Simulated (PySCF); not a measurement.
Gas-phase reaction: 2 CHF2 + CH3CHF2 = 2 CH3CF3

Energies from PySCF, thermal terms from the rigid-rotor harmonic-oscillator model, ideal gas at 1 bar. † marks an energy on the PBE0/def2-TZVP geometry and frequencies. CCSD(T) freezes the core. Open shells (unrestricted): CHF2 (multiplicity 2); the rest are closed-shell singlets. CHF2: computed as isolated molecules; such fragments, hydroxides, amides, oligomers or adducts are transient or little studied in the gas. CCSD(T) isn't extrapolated to the basis-set limit.

HF/def2-TZVP† gives ΔH°(298 K) = -399 kJ.

What do r2SCAN/def2-TZVP†, PBE/def2-TZVP†, CCSD(T)/def2-TZVPP† give?

r2SCAN/def2-TZVP†: -485 kJ; PBE/def2-TZVP†: -478 kJ; CCSD(T)/def2-TZVPP†: -510 kJ. For scale, ΔH°(298 K) is -399 kJ at this level, -520 kJ at ωB97M-V/def2-TZVP†, and runs from -565 to -399 kJ over the 20 levels computed.
